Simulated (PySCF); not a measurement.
Gas-phase reaction: CH2Cl2 + HF = Cl2 + F + CH3

Energies from PySCF, thermal terms from the rigid-rotor harmonic-oscillator model, ideal gas at 1 bar. 'Table' is the NASA 1993 thermochemical table (part measured, part estimated). † marks an energy on the PBE0/def2-TZVP geometry and frequencies; other levels use their own. CCSD(T) freezes the core. 6-31G* has spherical d functions here. Open shells (unrestricted): F (multiplicity 2, electronic degeneracy 6), CH3 (multiplicity 2); the rest are closed-shell singlets. Spin-orbit splitting is ignored; it lowers the true energy and changes the entropy of F. CCSD(T) isn't extrapolated to the basis-set limit; its ΔH°(298 K) is 552.9 kJ in def2-SVP and 580.4 kJ in def2-TZVPP. The harmonic model lacks anharmonicity and excited electronic states, which grow with temperature; levels with a mode under 35 cm⁻¹ are left out.

log10 K (1 bar standard state):

```csv
T (K),table,BLYP/def2-TZVP†,CCSD(T)/def2-SVP†,CCSD(T)/def2-TZVPP†,HF/6-31G*
600,-44.7,-41.3,-41.0,-43.4,-25.5
800,-31.7,-29.1,-28.9,-30.7,-17.2
1400,-15.0,-13.5,-13.4,-14.4,-6.5
1800,-10.1,-8.8,-8.8,-9.6,-3.3
2500,-5.2,-4.3,-4.2,-4.8,-0.2
```
Ten kJ in ΔG° is worth 0.87 decades in K at 600 K and 0.21 at 2500 K.
